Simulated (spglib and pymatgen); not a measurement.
Space group Cmcm (No. 63); a = 4.2295 Å, b = 16.8135 Å, c = 4.0320 Å, α = β = γ = 90.00°

```tsv
atom	site	symmetry	x	y	z
Y	4c	m2m	0.0000	0.4042	0.2500
Sn	4c	m2m	0.0000	0.2414	0.7500
Ge	4c	m2m	0.0000	0.0496	0.2500
```

In the conventional cell, repeated periodically, the Y atom at (0.0000, 0.4042, 0.2500) of the first cell is replaced by Sc; no atom relaxes.

Problem. What space group results, and how do the sites split?

Solution. Orthorhombic, point group mm2 (order 4, from 8), Pearson symbol oP12. Geometry alone; nothing is said of energy. Sites in one of the equivalent settings:

Space group Pmm2 (No. 25); a = 4.0320 Å, b = 4.2295 Å, c = 16.8135 Å, α = β = γ = 90.00°

| atom | site | symmetry | x | y | z |
|---|---|---|---|---|---|
| Y | 1d | mm2 | 0.5000 | 0.5000 | 0.0958 |
| Sc | 1a | mm2 | 0.0000 | 0.0000 | 0.4042 |
| Sn | 1c | mm2 | 0.5000 | 0.0000 | 0.2414 |
| Sn | 1b | mm2 | 0.0000 | 0.5000 | 0.2586 |
| Ge | 1d | mm2 | 0.5000 | 0.5000 | 0.4504 |
| Ge | 1a | mm2 | 0.0000 | 0.0000 | 0.0496 |
| Y | 1c | mm2 | 0.5000 | 0.0000 | 0.5957 |
| Y | 1b | mm2 | 0.0000 | 0.5000 | 0.9042 |
| Sn | 1d | mm2 | 0.5000 | 0.5000 | 0.7414 |
| Sn | 1a | mm2 | 0.0000 | 0.0000 | 0.7586 |
| Ge | 1c | mm2 | 0.5000 | 0.0000 | 0.9504 |
| Ge | 1b | mm2 | 0.0000 | 0.5000 | 0.5496 |

Coordinates from mp-1206177 of the Materials Project (computed, not measured). Worked out with spglib and pymatgen to 0.01 Å.
